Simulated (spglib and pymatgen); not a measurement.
# ScIr in Pm-3m

Space group Pm-3m (No. 221); a = 3.218 Å, b = 3.218 Å, c = 3.218 Å, α = 90.00°, β = 90.00°, γ = 90.00°

```
atom  site  symmetry       x       y       z
----  ----  --------  ------  ------  ------
Sc      1b      m-3m  0.5000  0.5000  0.5000
Ir      1a      m-3m  0.0000  0.0000  0.0000
```

Task: What layers does a cut along (111) meet, and what is the surface unit cell?

Result: Surface mesh 4.551 Å × 4.551 Å, angle 120.0°, area 17.94 Å². The stacking repeats (up to a lateral shift) every 1.858 Å. Layers (atoms within 0.1 Å grouped), per mesh:

```json
[
 {"layer": "1", "height (Å)": "0.00", "atoms": "Ir", "gap to next (Å)": "0.93"},
 {"layer": "2", "height (Å)": "0.93", "atoms": "Sc", "gap to next (Å)": "0.93"}
]
```

Structure: Materials Project mp-1129, relaxed with DFT. Worked out with spglib and pymatgen to 0.01 Å.
